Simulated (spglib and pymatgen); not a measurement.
**Ca₅Ni₁₇Ge₈ structure problem**

Space group Amm2 (No. 38); a = 4.0313 Å, b = 25.1260 Å, c = 8.9909 Å, α = 90.00°, β = 90.00°, γ = 90.00°

| atom | site | symmetry | x | y | z |
|---|---|---|---|---|---|
| Ca | 4d | m.. | 0.0000 | 0.1051 | 0.2874 |
| Ca | 4e | m.. | 0.5000 | 0.1942 | 0.0149 |
| Ca | 2b | mm2 | 0.5000 | 0.5000 | 0.2815 |
| Ni | 4d | m.. | 0.0000 | 0.3341 | 0.2840 |
| Ni | 4d | m.. | 0.0000 | 0.3011 | 0.0261 |
| Ni | 4d | m.. | 0.0000 | 0.4155 | 0.1336 |
| Ni | 4e | m.. | 0.5000 | 0.0637 | 0.0521 |
| Ni | 4e | m.. | 0.5000 | 0.3887 | 0.3008 |
| Ni | 4e | m.. | 0.5000 | 0.2855 | 0.1981 |
| Ni | 4e | m.. | 0.5000 | 0.2012 | 0.3563 |
| Ni | 4e | m.. | 0.5000 | 0.0493 | 0.4769 |
| Ni | 2a | mm2 | 0.0000 | 0.0000 | 0.0734 |
| Ge | 4d | m.. | 0.0000 | 0.4152 | 0.4285 |
| Ge | 4d | m.. | 0.0000 | 0.2397 | 0.2787 |
| Ge | 4e | m.. | 0.5000 | 0.3622 | 0.0474 |
| Ge | 2a | mm2 | 0.0000 | 0.0000 | 0.5178 |
| Ge | 2b | mm2 | 0.5000 | 0.5000 | 0.7419 |

Primitive lattice vectors (Å):
```
  4.0313    0.0000    0.0000
  0.0000   12.5630    4.4954
  0.0000  -12.5630    4.4954
```

**Question.** Compute the reciprocal basis b1, b2, b3 (a_i·b_j = 2π δ_ij).

**Answer.** rows in 1/Å:
```
 1.5586   0.0000   0.0000
 0.0000   0.2501   0.6988
 0.0000  -0.2501   0.6988
```

Zone volume 0.5447 Å⁻³.

**Question.** How many irreducible k-points remain of a Γ-centred 8×4×4 mesh, with time reversal?

**Answer.** 35 of 128.

The structure is the DFT-relaxed one (GGA, GGA+U or r2SCAN) of Materials Project entry mp-1193893. Analysis: spglib and pymatgen, 0.01 Å.
